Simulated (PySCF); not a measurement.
A series of substituents X on one scaffold: allenyl-X. Isolated molecules, 0 K electronic values unless said otherwise. One relaxed conformer stands for each flexible species; it need not be the lowest. Strings in code marks are SMILES.

Level of theory: PySCF with ωB97X-D3(BJ)/def2-TZVP // PBE0-D3(BJ)/def2-TZVP. All candidates: neutral, multiplicity 1. Excitations are Tamm–Dancoff values on a coarser integration grid. The basis has no diffuse functions, so Rydberg states are missing or too high.

```json
{
  "HOMO": "-10.53 eV",
  "T1 excitation (TDA)": "4.19 eV",
  "HOMO–LUMO gap": "11.28 eV"
}
```

Task: Identify which member has these values.
(A) `BC=C=C`
(B) `C=C=CC#N`
(C) `C=C=CC=C`
(D) `[C-]#[N+]C=C=C`

Result: B, `C=C=CC#N`. The others give `C=C=CC=C`: -8.92 eV, 3.53 eV, 10.33 eV; `[C-]#[N+]C=C=C`: -10.25 eV, 4.23 eV, 11.31 eV; `BC=C=C`: -10.27 eV, 4.05 eV, 10.47 eV
